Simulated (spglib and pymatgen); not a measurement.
Space group R32, hexagonal axes (No. 155); a = b = 16.9112 Å, c = 12.4661 Å, α = β = 90.00°, γ = 120.00°

```json
[
 {"atom": "Ca", "site": "18f", "symmetry": "1", "x": "0.0890", "y": "0.1520", "z": "0.1759"},
 {"atom": "Ca", "site": "9e", "symmetry": ".2", "x": "0.2798", "y": "0.2798", "z": "0.5000"},
 {"atom": "Ca", "site": "9e", "symmetry": ".2", "x": "0.4843", "y": "0.4843", "z": "0.5000"},
 {"atom": "B", "site": "9d", "symmetry": ".2", "x": "0.2352", "y": "0.2352", "z": "0.0000"},
 {"atom": "B", "site": "3a", "symmetry": "32", "x": "0.0000", "y": "0.0000", "z": "0.0000"},
 {"atom": "I", "site": "18f", "symmetry": "1", "x": "0.1797", "y": "0.0846", "z": "0.3499"},
 {"atom": "I", "site": "9d", "symmetry": ".2", "x": "0.0000", "y": "0.5017", "z": "0.0000"},
 {"atom": "I", "site": "9d", "symmetry": ".2", "x": "0.0000", "y": "0.2281", "z": "0.0000"},
 {"atom": "N", "site": "18f", "symmetry": "1", "x": "0.2374", "y": "0.2355", "z": "0.1079"},
 {"atom": "N", "site": "6c", "symmetry": "3.", "x": "0.0000", "y": "0.0000", "z": "0.1085"}
]
```

List the strongest reflections for Ag Kα radiation (λ = 0.560885 Å).

Simulated powder pattern, Ag Kα, λ = 0.560885 Å (kinematic, ideal powder, no thermal factors, no anomalous dispersion; the 30 strongest lines at most, above 1 %, up to 2θ = 30°):

| 2θ (°) | d (Å) | I/Imax (%) | hkl |
|---|---|---|---|
| 6.36 | 5.059 | 7.9 | (2 1 -3 1) |
| 6.59 | 4.882 | 9.3 | (3 0 -3 0) |
| 7.74 | 4.155 | 15 | (0003) |
| 7.77 | 4.139 | 4.2 | (1 2 -3 2) |
| 8.63 | 3.729 | 11 | (1 1 -2 3) |
| 9.16 | 3.513 | 41 | (4 0 -4 1) |
| 9.45 | 3.403 | 13 | (3 1 -4 2) |
| 10.17 | 3.164 | 10.0 | (0 3 -3 3)+(3 0 -3 3) |
| 10.19 | 3.157 | 100 | (0 4 -4 2) |
| 10.56 | 3.048 | 5.4 | (1 0 -1 4) |
| 13.57 | 2.373 | 39 | (4 0 -4 4) |
| 13.63 | 2.364 | 7.7 | (4 3 -7 1) |
| 15.17 | 2.125 | 5.5 | (3 1 -4 5) |
| 15.25 | 2.114 | 30 | (4 4 -8 0) |
| 15.51 | 2.078 | 9.6 | (0006) |
| 15.64 | 2.061 | 6.0 | (0 4 -4 5) |
| 16.26 | 1.983 | 3.9 | (0 7 -7 2)+(5 3 -8 2) |
| 16.93 | 1.905 | 6.2 | (4 3 -7 4) |
| 17.12 | 1.884 | 11 | (4 4 -8 3) |
| 17.81 | 1.811 | 6.3 | (0 8 -8 1) |
| 18.36 | 1.758 | 4.1 | (7 1 -8 3)+(1 7 -8 3) |
| 18.37 | 1.756 | 14 | (8 0 -8 2) |
| 20.47 | 1.578 | 8.8 | (0 8 -8 4) |
| 21.82 | 1.482 | 15 | (4 4 -8 6) |
| 22.56 | 1.434 | 8.5 | (0 4 -4 8)+(9 2 -11 1) |
| 22.59 | 1.432 | 4.3 | (4 3 -7 7) |
| 22.68 | 1.426 | 5.9 | (4 7 -11 3)+(7 4 -11 3) |
| 23.53 | 1.375 | 5.1 | (8 4 -12 1)+(5 0 -5 8) |
| 23.96 | 1.351 | 9.2 | (4 8 -12 2) |
| 25.62 | 1.265 | 6.3 | (8 4 -12 4) |

Structure: Materials Project mp-1195197, relaxed with DFT. (spglib and pymatgen; tolerance 0.01 Å.)
